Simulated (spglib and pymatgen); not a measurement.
**Ba2Cu(PO4)2 in C2/m**

Space group C2/m (No. 12); a = 12.2348 Å, b = 5.1434 Å, c = 6.9159 Å, α = 90.00°, β = 105.70°, γ = 90.00°

```csv
atom,site,symmetry,x,y,z
Ba,4i,m,0.1736,0.0000,0.2151
Cu,2d,2/m,0.0000,0.5000,0.5000
P,4i,m,0.1327,0.0000,0.7014
O,8j,1,0.1212,0.2436,0.5631
O,4i,m,0.2457,0.5000,0.1595
O,4i,m,0.0469,0.0000,0.8229
```

Question: List all atoms of the conventional cell.

Answer: 26 atoms, in fractional coordinates:

```json
[
 {"atom": "Ba", "x": "0.1736", "y": "0.0000", "z": "0.2151"},
 {"atom": "Ba", "x": "0.3264", "y": "0.5000", "z": "0.7849"},
 {"atom": "Ba", "x": "0.6736", "y": "0.5000", "z": "0.2151"},
 {"atom": "Ba", "x": "0.8264", "y": "0.0000", "z": "0.7849"},
 {"atom": "Cu", "x": "0.0000", "y": "0.5000", "z": "0.5000"},
 {"atom": "Cu", "x": "0.5000", "y": "0.0000", "z": "0.5000"},
 {"atom": "P", "x": "0.1327", "y": "0.0000", "z": "0.7014"},
 {"atom": "P", "x": "0.3673", "y": "0.5000", "z": "0.2986"},
 {"atom": "P", "x": "0.6327", "y": "0.5000", "z": "0.7014"},
 {"atom": "P", "x": "0.8673", "y": "0.0000", "z": "0.2986"},
 {"atom": "O", "x": "0.1212", "y": "0.2436", "z": "0.5631"},
 {"atom": "O", "x": "0.1212", "y": "0.7564", "z": "0.5631"},
 {"atom": "O", "x": "0.3788", "y": "0.2564", "z": "0.4369"},
 {"atom": "O", "x": "0.3788", "y": "0.7436", "z": "0.4369"},
 {"atom": "O", "x": "0.6212", "y": "0.2564", "z": "0.5631"},
 {"atom": "O", "x": "0.6212", "y": "0.7436", "z": "0.5631"},
 {"atom": "O", "x": "0.8788", "y": "0.2436", "z": "0.4369"},
 {"atom": "O", "x": "0.8788", "y": "0.7564", "z": "0.4369"},
 {"atom": "O", "x": "0.2457", "y": "0.5000", "z": "0.1595"},
 {"atom": "O", "x": "0.2543", "y": "0.0000", "z": "0.8405"},
 {"atom": "O", "x": "0.7457", "y": "0.0000", "z": "0.1595"},
 {"atom": "O", "x": "0.7543", "y": "0.5000", "z": "0.8405"},
 {"atom": "O", "x": "0.0469", "y": "0.0000", "z": "0.8229"},
 {"atom": "O", "x": "0.4531", "y": "0.5000", "z": "0.1771"},
 {"atom": "O", "x": "0.5469", "y": "0.5000", "z": "0.8229"},
 {"atom": "O", "x": "0.9531", "y": "0.0000", "z": "0.1771"}
]
```

The structure is the DFT-relaxed one (GGA, GGA+U or r2SCAN) of Materials Project entry mp-9372. Analysis: spglib and pymatgen, 0.01 Å.
